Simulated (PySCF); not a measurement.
Gas-phase reaction: 3 AlCH3 = Al(CH3)3 + 2 Al

Computed with PySCF and rigid-rotor harmonic-oscillator thermochemistry at 1 bar. † marks an energy on the PBE0/def2-TZVP geometry and frequencies; other levels use their own. 6-31G* has spherical d functions here. Open shells (unrestricted): Al (multiplicity 2, electronic degeneracy 6); the rest are closed-shell singlets. Spin-orbit splitting is ignored; it lowers the true energy and changes the entropy of Al. Methyl groups turn as free rotors in Al(CH3)3. AlCH3: computed as isolated molecules; such fragments, hydroxides, amides, oligomers or adducts are transient or little studied in the gas. The harmonic model lacks anharmonicity and excited electronic states, which grow with temperature; levels with a mode under 35 cm⁻¹ are left out.

ΔH° and ΔS° at 298 K: HF/6-31G* -14 kJ, -40 J/K; HF/def2-TZVP† -15 kJ, -43 J/K; PBE/def2-SVP 59 kJ, -44 J/K.

Question: With the heat capacities included, give log10 K (1 bar) at 500, 600, 1000, 1200, 1800 K from HF/6-31G*, HF/def2-TZVP†, PBE/def2-SVP.

Answer: 
```json
[
 {"T (K)": "500", "HF/6-31G*": "-0.6", "HF/def2-TZVP†": "-0.7", "PBE/def2-SVP": "-8.5"},
 {"T (K)": "600", "HF/6-31G*": "-0.9", "HF/def2-TZVP†": "-0.9", "PBE/def2-SVP": "-7.4"},
 {"T (K)": "1000", "HF/6-31G*": "-1.3", "HF/def2-TZVP†": "-1.4", "PBE/def2-SVP": "-5.3"},
 {"T (K)": "1200", "HF/6-31G*": "-1.3", "HF/def2-TZVP†": "-1.5", "PBE/def2-SVP": "-4.7"},
 {"T (K)": "1800", "HF/6-31G*": "-1.4", "HF/def2-TZVP†": "-1.5", "PBE/def2-SVP": "-3.8"}
]
```
